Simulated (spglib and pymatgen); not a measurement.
```
Rb2CuNiF6
1.0
    0.00000     4.13131     4.13131
    4.13131     0.00000     4.13131
    4.13131     4.13131     0.00000
Rb Cu Ni F
2 1 1 6
Direct
  0.25000   0.25000   0.25000
  0.75000   0.75000   0.75000
  0.50000   0.50000   0.50000
  0.00000   0.00000   0.00000
  0.24486   0.24486   0.75514
  0.75514   0.75514   0.24486
  0.75514   0.24486   0.24486
  0.24486   0.75514   0.75514
  0.24486   0.75514   0.24486
  0.75514   0.24486   0.75514
```

Task: Compute the reciprocal basis b1, b2, b3 (a_i·b_j = 2π δ_ij).

Result: rows in 1/Å:
```
-0.7604   0.7604   0.7604
 0.7604  -0.7604   0.7604
 0.7604   0.7604  -0.7604
```

Zone volume 1.759 Å⁻³.

Task: How many irreducible k-points remain of a Γ-centred 5×5×5 mesh, with time reversal?

Result: 10 of 125.

Task: Which high-symmetry points and path would a band plot use?

Result: This is not unique; one that fits is the path of Hinuma et al. (seekpath, lattice type cF2): Γ–X, X–U, K–Γ, Γ–L, L–W, W–X.

| point | k1 | k2 | k3 |
|---|---|---|---|
| Γ | 0.0000 | 0.0000 | 0.0000 |
| X | 0.5000 | 0.0000 | 0.5000 |
| U | 0.6250 | 0.2500 | 0.6250 |
| K | 0.3750 | 0.3750 | 0.7500 |
| L | 0.5000 | 0.5000 | 0.5000 |
| W | 0.5000 | 0.2500 | 0.7500 |

Structure: Materials Project mp-1113474, relaxed with DFT. Analysis: spglib and pymatgen, 0.01 Å.
